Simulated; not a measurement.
# How BTe (hypothetical, Pm-3m) expands on warming

Wanted: α(T), C_P(T) and B(T) of BTe (hypothetical) in the quasi-harmonic approximation. The crystal structure is hypothetical: it was made by swapping elements on a known structure type.

Method: DFT PBEsol, scalar-relativistic, plane waves, PAW.

**1. The starting structure**

It takes space group Pm-3m (No. 221, cubic). The conventional cell has a = 3.131 Å, b = 3.131 Å, c = 3.131 Å, α = 90.00°, β = 90.00°, γ = 90.00°. B has 8 Te at 2.71 Å nearest. Nearest to Te lie 8 B at 2.71 Å and 6 Te at 3.13 Å. Farther neighbours and most contacts between anions are not listed.

**2. A first coarse run**

Before spending time, one coarse run tells the gap and the pressure of the starting cell.

Input file input.yaml:

```yaml
crystal:
  lattice:
    - [3.13123, 0.0, 0.0]
    - [0.0, 3.13123, 0.0]
    - [0.0, 0.0, 3.13123]
  atoms:
    - { symbol: B, position: [0.0, 0.0, 0.0] }
    - { symbol: Te, position: [0.5, 0.5, 0.5] }
kpoints:
  mp_grid: { grid: [6, 6, 6] }
hamiltonian:
  xc: pbesol
scf:
  occupations: { method: gaussian, width: 0.1 }
output:
  forces: true
  stress: true
  eigenvalues: true
```

The run is started by

```
dft run input.yaml --threads 4 --pin off --max-ram 8192MiB --backend cpu --events-out ev --progress --plain --runs-dir out
```

Numbers of over 12 decimals in the logs are rounded to 6 here.

Output:

```text
Engine: dft, aarch64-unknown-linux-gnu
Pseudopotentials: kind: paw
Pseudopotential: B, paw, valence charge 3, recommended cutoff 420 eV (normal), B.paw
Pseudopotential: Te, paw, valence charge 16, recommended cutoff 420 eV (normal), Te.paw
Functional definition: PBEsol
  exchange = pbesol_x
  correlation = pbesol_c
Crystal: 2 atoms, lattice volume = 30.700 Å³
Basis set: ecut = 420 eV, 619 PW (Γ), exchange–correlation on 48×48×48 points (8 copies of the dense FFT grid, shifted against one another)
Bands: 14, of which v1, the nominal top of the filled ones, is band 10 counted from 1 (9 counted from 0)
Symmetry: 48 space group operations
Space group: Pm-3m (ITA 221), of the structure as read, at distance tolerance 3.1e-5 Å
k-points: 20 of 216
Non-local potential: B, projectors of the file, l = 0: 2, l = 1: 2, l = 2: 1
Non-local potential: Te, projectors of the file, l = 0: 2, l = 1: 2, l = 2: 2, l = 3: 2
PAW form: soft (Blöchl's): semilocal exchange-correlation on the pseudo side does not see the compensation charge
PAW frozen core: B, regenerated for the run's functional, and the local potential with it (the file was generated under x = pbe(κ = 0.804, μ = 0.219515), c = pbe(β = 0.066725))
PAW frozen core: Te, regenerated for the run's functional, and the local potential with it (the file was generated under x = pbe(κ = 0.804, μ = 0.219515), c = pbe(β = 0.066725))
PAW one-centre angular grid: B, 110 points (default); XC on 64 Gauss nodes
PAW one-centre angular grid: Te, 590 points (default); XC on 64 Gauss nodes
Initial density: superposition of atomic densities (neutral atoms: chi_scale 0, normalization atom), corrected by the library's trained network
Initial wavefunctions: pseudopotential atomic-orbital guess
Functional: x = pbesol(κ = 0.804, μ = 0.123457), c = pbesol(β = 0.046)
SCF iter   1: F=—  HF=-7050.945891 eV  |F-HF|=—  |Δ(HF+E_count)|=         —  Δρ=9.64e-3  dr2=5.34e-2  ethr=1.77e-3  ⟨swp⟩=5.3  Hψ=1551  notcnv=0
preconditioner: auto → none  [insulator: Δε(μ)=0.331 eV  Ē_g=11.021 eV  σ=0.100 eV  W_gap=0.56  n_scr=6 (ndim 8)  ℏωp=20.1 eV  f_vac=0.000  D(μ)=1.34/eV (n_scr^D=6)  ε∞_Penn≈4.3]
SCF iter   2: F=—  HF=-7050.932307 eV  |F-HF|=—  |Δ(HF+E_count)|=   1.36e-2  Δρ=4.22e-3  dr2=9.17e-3  ethr=2.81e-4  ⟨swp⟩=1.2  Hψ=446  notcnv=0  defer=1
SCF iter   3: F=—  HF=-7050.929668 eV  |F-HF|=—  |Δ(HF+E_count)|=   2.64e-3  Δρ=4.51e-4  dr2=3.62e-5  ethr=4.83e-5  ⟨swp⟩=2.0  Hψ=316  notcnv=0  defer=1
SCF iter   4: F=—  HF=-7050.929657 eV  |F-HF|=—  |Δ(HF+E_count)|=   1.14e-5  Δρ=1.79e-4  dr2=3.06e-6  ethr=1.90e-7  ⟨swp⟩=2.0  Hψ=453  notcnv=0  defer=1
SCF iter   5: F=—  HF=-7050.929660 eV  |F-HF|=—  |Δ(HF+E_count)|=   3.25e-6  Δρ=3.07e-5  dr2=3.54e-7  ethr=1.61e-8  ⟨swp⟩=2.8  Hψ=458  notcnv=0  defer=1
SCF iter   6: F=-7050.929660 eV  HF=-7050.929660 eV  |F-HF|=1.52e-9  |Δ(HF+E_count)|=   1.49e-7  Δρ=2.31e-6  dr2=1.02e-9  ethr=5.26e-10  ⟨swp⟩=6.5  Hψ=1323  notcnv=0
SCF 1 converged in 6 iterations: F = -7050.929660 eV  dr2 = 1.02e-9
  greatest PAW one-centre occupation: 0.999 electrons in one spin orbital (limit 2), on the Te atom at site 1 (counted from 0), in its partial waves of l = 2
SCF converged after 6 iterations
Free energy (F): -7050.929660 eV
Harris-Foulkes:  -7050.929660 eV  (|F-HF|=1.52e-9)
Internal energy: -7050.921629 eV  (E = F + TS)
E sigma→0 (E₀):  -7050.925644 eV
Entropy (-TS):   -0.008031 eV (-4.016 meV/atom)
Fermi energy:    13.992022 eV
--- Per-component energies (eV) ---
  E_band       = -168.359016
  E_kinetic    = 223.472164
  E_local      = -946.592625  (includes V_loc(G=0)·N_el)
  E_nonlocal   = -293.902091
  E_hartree    = 686.345583
  E_xc         = -155.135775
  E_vxc        = -142.016950  (∫ρ·V_xc dr)
  E_paw        = -4659.629000  (= ΣΔE_a)
  E_vpaw       = -382.011239  (= ΣTr[D̂ρ^β])
  E_aug_tail   = -0.000214  (compensation charges beyond the density's cutoff)
  E_ewald      = -1905.869197
  E_core_change = 0.389526  (= ΣΔE_core)
  E_smearing   = -0.008031  (= −TS)
  E_closure    = 0.000000  (closes the sum)
  Σ components = -7050.929660   (vs F -7050.929660, Δ=0.00e0)
--- Forces (eV/Å), atoms counted from 1 ---
  atom   1  B     -0.00000000    -0.00000000    -0.00000000
  atom   2  Te     0.00000000    -0.00000000    -0.00000000
  max |Σ_I F_I| component: 5.23e-30 eV/Å
--- Stress (GPa, compression-positive) ---
        6.356583       0.000000       0.000000
        0.000000       6.356583      -0.000000
        0.000000      -0.000000       6.356583
  P = ⅓ Tr σ = 6.3566 GPa (63.566 kbar)
--- Band table (eV; the first three rows and the last of 20) ---
  k-point 0: bands = [... 6 lower, 11.9602, 11.9602, 11.9602, 12.1471, 18.0700, 18.0700, 21.4268, 21.4268]
  k-point 1: bands = [... 6 lower, 8.7732, 12.3878, 12.3878, 13.6419, 18.4343, 19.7456, 20.4131, 20.4131]
  k-point 2: bands = [... 6 lower, 5.4385, 13.6385, 13.6385, 14.7131, 18.0702, 18.0702, 18.1031, 19.5202]
  k-point 19: bands = [... 6 lower, 9.5665, 9.5665, 9.5665, 10.0740, 11.5098, 11.5098, 11.5098, 30.4489]
```

Elapsed: 0.35 s, on 4 threads of Arm Neoverse V2, shared host; peak memory 0.27 GiB; 0.8 s of CPU time.

This step gave:

- pressure: 6.357 GPa
- volume per atom: 15.35 Å³
- gap on the k-mesh: 0 eV

The start is under 6.4 GPa at this level and looks like a metal on this mesh.

**3. Finding the static equilibrium**

The vibrations must be taken about the equilibrium of this functional, not about the starting cell, so the structure is relaxed.

input.yaml, the sections that differ from step 2:

```yaml
kpoints:
  mp_grid: { grid: [14, 14, 14] }
output:
  forces: true
  stress: true
  eigenvalues: true
  write_density: true
  write_potential: true
  elf: true
  volumetric_format: npy
relax:
  adjacent_minimum: "off"
  f_tol: 0.005
  max_steps: 80
  cell: { stress_tol: 0.05 }
# crystal, hamiltonian, scf: as in step 2
```

Output:

```text
[...]
Crystal: 2 atoms, lattice volume = 30.700 Å³
Basis set: ecut = 420 eV, 619 PW (Γ), exchange–correlation on 48×48×48 points (8 copies of the dense FFT grid, shifted against one another)
Bands: 14, of which v1, the nominal top of the filled ones, is band 10 counted from 1 (9 counted from 0)
Symmetry: 48 space group operations
[...]
k-points: 120 of 2744
[...]
SCF iter   1: F=—  HF=-7050.929215 eV  |F-HF|=—  |Δ(HF+E_count)|=         —  Δρ=5.69e-3  dr2=1.66e-2  ethr=1.77e-3  ⟨swp⟩=5.1  Hψ=9247  notcnv=0
[...]
SCF iter   7: F=-7050.924026 eV  HF=-7050.924026 eV  |F-HF|=6.18e-11  |Δ(HF+E_count)|=   7.46e-9  Δρ=3.71e-7  dr2=3.27e-11  ethr=3.57e-11  ⟨swp⟩=5.0  Hψ=8645  notcnv=0
SCF 1 converged in 7 iterations: F = -7050.924026 eV  dr2 = 3.27e-11
[...]
relax step   1: F+E_penalty+E_count = -7050.92402603 eV  Δ(F+E_penalty+E_count) = +0.000e0 eV  max|allowed force component| = 2.450e-29 eV/Å  Δτ_max = 0.0000 Å  P = +5.396 GPa  Ω = 30.700 Å³  (7 SCF iters, dr2 threshold 1.00e-7 eV, accepted)
Crystal: 2 atoms, lattice volume = 34.617 Å³
Basis set: ecut = 420 eV, 691 PW (Γ), exchange–correlation on 48×48×48 points (8 copies of the dense FFT grid, shifted against one another)
[...]
iter 1 solved again at ethr=4.40e-4 eV; its pass at ethr=3.10e-3 eV (dr2=8.36e-2 eV) is discarded
[...]
SCF iter   6: F=-7050.916218 eV  HF=-7050.916218 eV  |F-HF|=1.29e-10  |Δ(HF+E_count)|=   4.61e-8  Δρ=2.46e-6  dr2=7.44e-10  ethr=7.87e-10  ⟨swp⟩=7.0  Hψ=10738  notcnv=0
SCF 2 converged in 6 iterations: F = -7050.916218 eV  dr2 = 7.44e-10
[...]
relax step   2: F+E_penalty+E_count = -7050.91621791 eV  Δ(F+E_penalty+E_count) = +7.808e-3 eV  max|allowed force component| = 5.325e-30 eV/Å  Δτ_max = 0.0000 Å  P = -4.716 GPa  Ω = 34.617 Å³  energy of the carried Pulay correction = -1.889e-3 eV  (6 SCF iters, dr2 threshold 2.00e-7 eV, rejected (line search))
Crystal: 2 atoms, lattice volume = 32.571 Å³
[...]
SCF iter   7: F=-7050.950893 eV  HF=-7050.950893 eV  |F-HF|=0.00e0  |Δ(HF+E_count)|=  1.09e-11  Δρ=5.55e-8  dr2=8.08e-13  ethr=1.00e-12  ⟨swp⟩=6.5  Hψ=7740  notcnv=0
the search or the solves at the SCF's close seem to have found levels that the self-consistency loop had missed (the run counts 2). By its estimate they hold under 1e-12 electrons; where the run keeps them, the occupations were computed again with them
SCF 3 converged in 7 iterations: F = -7050.950893 eV  dr2 = 8.08e-13
relax step   3: F+E_penalty+E_count = -7050.95089309 eV  Δ(F+E_penalty+E_count) = -2.687e-2 eV  max|allowed force component| = 8.382e-31 eV/Å  Δτ_max = 0.0000 Å  P = -0.314 GPa  Ω = 32.571 Å³  energy of the carried Pulay correction = -9.312e-4 eV  (7 SCF iters, accepted)
[...]
relax step   4: F+E_penalty+E_count = -7050.95106943 eV  Δ(F+E_penalty+E_count) = -1.763e-4 eV  max|allowed force component| = 6.311e-30 eV/Å  Δτ_max = 0.0000 Å  P = -0.011 GPa  Ω = 32.453 Å³  energy of the carried Pulay correction = -8.743e-4 eV  (6 SCF iters, dr2 threshold 2.00e-7 eV, accepted)
[...]
SCF iter   6: F=-7050.951979 eV  HF=-7050.951979 eV  |F-HF|=0.00e0  |Δ(HF+E_count)|=  9.09e-13  Δρ=2.69e-9  dr2=9.86e-16  ethr=1.00e-12  ⟨swp⟩=4.7  Hψ=7523  notcnv=0
SCF 5 converged in 6 iterations: F = -7050.951979 eV  dr2 = 9.86e-16
relax step   5: F+E_penalty+E_count = -7050.95197854 eV  Δ(F+E_penalty+E_count) = -9.091e-4 eV  max|allowed force component| = 1.078e-29 eV/Å  Δτ_max = 0.0000 Å  P = -0.002 GPa  Ω = 32.453 Å³  stress off target by 2.47e-3 GPa  SCF on the basis re-selected at this cell (its energy is not comparable with the rows above)  (6 SCF iters)
basis re-selected at this cell: Δ(F+E_penalty+E_count) = -9.091e-4 eV, ΔP = +0.008 GPa vs the last step (what re-selecting the basis moved, of the pressure what is left beyond the Pulay correction that the steps carried, after the strain that the cell walked since its last selection, with what the two solves' SCF thresholds leave and, on support functions, any second-order correction that the steps lacked; it is no m [...]
SCF converged after 6 iterations
Free energy (F): -7050.951979 eV
[...]
Internal energy: -7050.947154 eV  (E = F + TS)
E sigma→0 (E₀):  -7050.949566 eV
Entropy (-TS):   -0.004825 eV (-2.412 meV/atom)
Fermi energy:    12.883018 eV
[...]
--- Stress (GPa, compression-positive) ---
       -0.002466       0.000000      -0.000000
        0.000000      -0.002466       0.000000
       -0.000000       0.000000      -0.002466
  P = ⅓ Tr σ = -0.0025 GPa (-0.025 kbar)
--- Band table (eV; the first three rows and the last of 120) ---
  k-point 0: bands = [... 6 lower, 10.8293, 11.0800, 11.0800, 11.0800, 17.1516, 17.1516, 19.9683, 19.9683]
  k-point 1: bands = [... 6 lower, 9.7702, 11.1548, 11.1548, 11.7746, 17.2166, 17.6383, 19.7905, 19.7905]
  k-point 2: bands = [... 6 lower, 8.3806, 11.3780, 11.3780, 12.2958, 17.4115, 18.5377, 19.2764, 19.2764]
  k-point 119: bands = [... 6 lower, 8.7600, 8.7600, 8.7600, 9.1384, 10.7977, 10.7977, 10.7977, 28.8289]
--- Relaxed structure (4 steps of the walk, 3 accepted, 1 SCFs on fresh bases) ---
  F+E_penalty+E_count = -7050.95197854 eV   max|allowed force component| = 1.078e-29 eV/Å   (the final SCF, on the basis selected at the relaxed cell)
  cell:  # Å, volume = 32.4534 Å³
    - [3.189725, 0, 0]
    - [0, 3.189725, 0]
    - [0, 0, 3.189725]
  atoms:
    - { symbol: B, position: [0, 0, 0] }
    - { symbol: Te, position: [0.500000, 0.500000, 0.500000] }
```

Run time: 4.1 s. Hardware: 4 threads; peak memory 0.36 GiB.

Relaxation path:

```
step  energy less that of the first step (eV)  largest force component (eV/Å)  pressure (GPa)  volume (Å³)
   1                                   0.0000                          0.0000            5.40        30.70
   2                                   0.0078                          0.0000           -4.72        34.62
   3                                  -0.0269                          0.0000           -0.31        32.57
   4                                  -0.0270                          0.0000           -0.01        32.45
  5*                                  -0.0280                          0.0000            0.00        32.45
```

Relaxation steps marked * repeat the geometry before them on a plane-wave basis chosen anew for their cell, so energy and pressure can jump there. Relaxation step 2 was tried and not accepted.

Forces are held to the 48 operations that the run works with; a distortion that breaks them can't arise in this run.

```
conventional cell, symmetrised  before  after  change
                         a (Å)   3.131  3.190  +1.9 %
                         b (Å)   3.131  3.190  +1.9 %
                         c (Å)   3.131  3.190  +1.9 %
              volume (Å³/atom)   15.35  16.23  +5.7 %
```

Final coordinates:

```xyz
2
Lattice="3.1897 0.0000 0.0000 0.0000 3.1897 0.0000 0.0000 0.0000 3.1897" Properties=species:S:1:pos:R:3 pbc="T T T"
B     0.0000    0.0000    0.0000
Te    1.5949    1.5949    1.5949
```

This step gave:

* pressure: -0.002466 GPa
* volume per atom: 16.23 Å³

Electrostatic potential energy in the ac plane at fractional y = 0.000, with atoms of B within 0.2 Å of it. With pseudopotentials it is smooth inside the atoms' cores, unlike the true potential.

Ten even steps from '_' (-48 eV) to '@' (15 eV):
```
____::**%%@@@@@@@@@@@@@@%%**::__
..::==##@@@@@@@@@@@@@@@@@@##==::
++**##%%@@@@@@@@@@@@@@@@@@%%##**
%%%%@@@@@@@@@@@@@@@@@@@@@@@@@@%%
@@@@@@@@@@@@@@@@@@@@@@@@@@@@@@@@
@@@@@@@@@@@@@@@@@@@@@@@@@@@@@@@@
@@@@@@@@@@@@@@@@@@@@@@@@@@@@@@@@
@@@@@@@@@@@@@@@@@@@@@@@@@@@@@@@@
@@@@@@@@@@@@@@@@@@@@@@@@@@@@@@@@
@@@@@@@@@@@@@@@@@@@@@@@@@@@@@@@@
@@@@@@@@@@@@@@@@@@@@@@@@@@@@@@@@
%%%%@@@@@@@@@@@@@@@@@@@@@@@@@@%%
++**##%%@@@@@@@@@@@@@@@@@@%%##**
..::==##@@@@@@@@@@@@@@@@@@##==::
____::**%%@@@@@@@@@@@@@@%%**::__
____..++%%@@@@@@@@@@@@@@%%++..__
```
Columns run along a (3.2 Å; values clipped at the 3rd and 97th percentile), rows up along c (3.2 Å). Atoms in or near the plane, at fractional coordinates: B at (0.00, 0.00).

ELF in the ac plane at fractional y = 0.000, with atoms of B within 0.2 Å of it. It is the smooth field of the valence electrons, not physical close to the nuclei.

Ten even steps from '0' (0.02) to '9' (0.75):
```
0159973111379951
4589963111369985
8999853111358999
9998642212246899
7765432222234567
3333222222222333
1111222222222111
1111122222221111
1111222222222111
3333222222222333
7765432222234567
9998642212246899
8999853111358999
4589963111369985
0159973111379951
0048973111379840
```
Columns run along a (3.2 Å), rows up along c (3.2 Å). Atoms in or near the plane, at fractional coordinates: B at (0.00, 0.00).

Valence density in the ac plane at fractional y = 0.000, with atoms of B within 0.2 Å of it. It is the smooth field of the valence electrons, not physical close to the nuclei.

Ten even steps from '_' (0.11 e/Å³) to '@' (0.57 e/Å³):
```
++##@@%%++::..______..::++%%@@##
@@@@@@##==::..______..::==##@@@@
@@%%##++--::..______..::--++##%%
++++==--::....______....::--==++
--::::::..................::::::
................................
__________..............________
__________..............________
__________..............________
................................
--::::::..................::::::
++++==--::....______....::--==++
@@%%##++--::..______..::--++##%%
@@@@@@##==::..______..::==##@@@@
++##@@%%++::..______..::++%%@@##
--++@@@@++--..______..--++@@@@++
```
Columns run along a (3.2 Å), rows up along c (3.2 Å). Atoms in or near the plane, at fractional coordinates: B at (0.00, 0.00).

The relaxation ends with a pressure of 0.00 GPa.

**4. Relaxing to small residual forces and stress**

The thresholds are tightened for a last relaxation ahead of the phonons, and where mesh or smearing change with them the cell follows.

Input file input.yaml:

```yaml
crystal:
  lattice:
    - [3.1897247983, 0.0, 0.0]
    - [0.0, 3.1897247983, 0.0]
    - [0.0, 0.0, 3.1897247983]
  atoms:
    - { symbol: B, position: [0.0, 0.0, 0.0] }
    - { symbol: Te, position: [0.5, 0.5, 0.5] }
kpoints:
  mp_grid: { grid: [16, 16, 16] }
hamiltonian:
  xc: pbesol
scf:
  occupations: { method: methfessel_paxton, width: 0.2 }
output:
  forces: true
  stress: true
  eigenvalues: true
relax:
  adjacent_minimum: "off"
  f_tol: 0.001
  max_steps: 60
  cell: { stress_tol: 0.01 }
```

Output:

```text
[...]
Crystal: 2 atoms, lattice volume = 32.453 Å³
Basis set: ecut = 420 eV, 619 PW (Γ), exchange–correlation on 48×48×48 points (8 copies of the dense FFT grid, shifted against one another)
Bands: 14, of which v1, the nominal top of the filled ones, is band 10 counted from 1 (9 counted from 0)
Symmetry: 48 space group operations
[...]
k-points: 165 of 4096
[...]
k-point 164: bands = [... 6 lower, 8.7934, 8.7934, 8.7934, 9.1785, 10.8281, 10.8281, 10.8281, 28.8974]
--- Relaxed structure (3 steps of the walk, 2 accepted, 1 SCFs on fresh bases) ---
[...]
cell:  # Å, volume = 32.3750 Å³
    - [3.187156, 0, 0.0]
    - [0, 3.187156, 0.0]
    - [0.0, 0.0, 3.187156]
  atoms:
    - { symbol: B, position: [0, 0, 0] }
    - { symbol: Te, position: [0.5, 0.5, 0.5] }
[key lines of the parts left out:]
SCF converged after 4 iterations
Free energy (F): -7050.947034 eV
Fermi energy:    12.939967 eV
P = ⅓ Tr σ = -0.0017 GPa (-0.017 kbar)
```

The job ended after 4.1 s (4 threads; peak memory 0.38 GiB; 15 s of CPU time).

Little changed from the start: no atom moved by 0.005 Å and no cell edge by 0.1 %.

Numbers from this step:

| Property | Result |
| --- | --- |
| pressure | -0.001742 GPa |
| volume per atom | 16.19 Å³ |

The residual pressure is -0.0017 GPa, small enough for phonons.

[end of part 1 of 3]

[Logs are printed without paths, hosts, clocks, repeated set-up lines and the standing remarks that a program may print on its own settings, such as how far it seeks lower states.]

[Hosts, paths, dates, database ids (printed as entryN), source tags and the programs' standing remarks are cut or masked in the printed files.]

[A step with changed settings may run another functional than the one named; its input shows which.]

[Pressures of single members of a volume series are the stress at the run's cutoff; with an incomplete basis they can lie off −dE/dV of the same runs, and they are not shown converged.]
